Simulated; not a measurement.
The volume per atom in a series of structures.

Cell A: NaCl (rock salt, Fm-3m), 2 atoms in the cell, k-point mesh 10×10×10 on the run's own vectors.
```
NaCl
1.0
    0.00000     2.84752     2.84752
    2.84752     0.00000     2.84752
    2.84752     2.84752     0.00000
Na Cl
1 1
Cartesian
  0.00000   0.00000   0.00000
  2.84752   2.84752   2.84752
```

Cell B: KCl (rock salt, Fm-3m), 2 atoms in the cell, k-point mesh 10×10×10 on the run's own vectors.
```
CELL_PARAMETERS angstrom
      0.00000     3.18929     3.18929
      3.18929     0.00000     3.18929
      3.18929     3.18929     0.00000
ATOMIC_POSITIONS crystal
  K  0.00000 0.00000 0.00000
  Cl 0.50000 0.50000 0.50000
```

Cell C: MgO (rock salt, Fm-3m), 2 atoms in the cell, k-point mesh 14×14×14 on the run's own vectors.
```
MgO
1.0
    0.00000     2.12720     2.12720
    2.12720     0.00000     2.12720
    2.12720     2.12720     0.00000
Mg O
1 1
Direct
  0.00000   0.00000   0.00000
  0.50000   0.50000   0.50000
```

Cell D: MgO (CsCl type, Pm-3m), 2 atoms in the cell; this is a structure built by hand that this text hasn't matched to a measured one, k-point mesh 12×12×12 on the run's own vectors.
```
CELL_PARAMETERS angstrom
      2.65988     0.00000     0.00000
      0.00000     2.65988     0.00000
      0.00000     0.00000     2.65988
ATOMIC_POSITIONS crystal
  Mg 0.00000 0.00000 0.00000
  O  0.50000 0.50000 0.50000
```

Computed with an electronic-structure code (plane waves, PAW), its PAW set soft_1. Each column's cells are at rest at that level. No structure search was made; lower ones may exist. The meshes named are those of the closing points.

Values (Å³):

```tsv
system	PBE	r2SCAN (own geometry)
A	23.09	22.01
B	32.44	31.10
C	9.63	9.31
D	9.41	9.04
```

With PBE the value is lowest for D and highest for B. With r2SCAN (own geometry) the value is lowest for D and highest for B.

The program is a code for electronic structure.
